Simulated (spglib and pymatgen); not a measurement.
**Zn(InS$_{2}$)$_{2}$ structure problem**

This cell was written in a non-standard basis with a shifted origin.

```
CELL_PARAMETERS angstrom
     -1.96305    -1.13336    25.25931
     -3.92609    -2.26673    12.62965
      1.96305    -1.13336    25.25931
ATOMIC_POSITIONS crystal
  In 0.66387 0.56867 0.13352
  In 0.20878 0.79621 0.13352
  S  0.44372 0.67874 0.13352
  S  0.94020 0.93050 0.13352
  S  0.60830 0.09645 0.13352
  S  0.79373 0.50374 0.13352
  Zn 0.75016 0.02552 0.13352
```

### Question
Find the space group, the conventional cell and the occupied Wyckoff positions.

### Answer
Trigonal, point group 3m, Pearson symbol hR7; the primitive cell holds 7 atoms. Sites, in one of the equivalent choices of origin:

Space group R3m, hexagonal axes (No. 160); a = b = 3.9261 Å, c = 37.8890 Å, α = β = 90.00°, γ = 120.00°

| atom | site | symmetry | x | y | z |
|---|---|---|---|---|---|
| Zn | 3a | 3m | 0.0000 | 0.0000 | 0.3920 |
| In | 3a | 3m | 0.0000 | 0.0000 | 0.1627 |
| In | 3a | 3m | 0.0000 | 0.0000 | 0.9352 |
| S | 3a | 3m | 0.0000 | 0.0000 | 0.0452 |
| S | 3a | 3m | 0.0000 | 0.0000 | 0.2970 |
| S | 3a | 3m | 0.0000 | 0.0000 | 0.4630 |
| S | 3a | 3m | 0.0000 | 0.0000 | 0.8702 |

Coordinates from mp-541937 of the Materials Project (computed, not measured). Analysis: spglib and pymatgen, 0.01 Å.
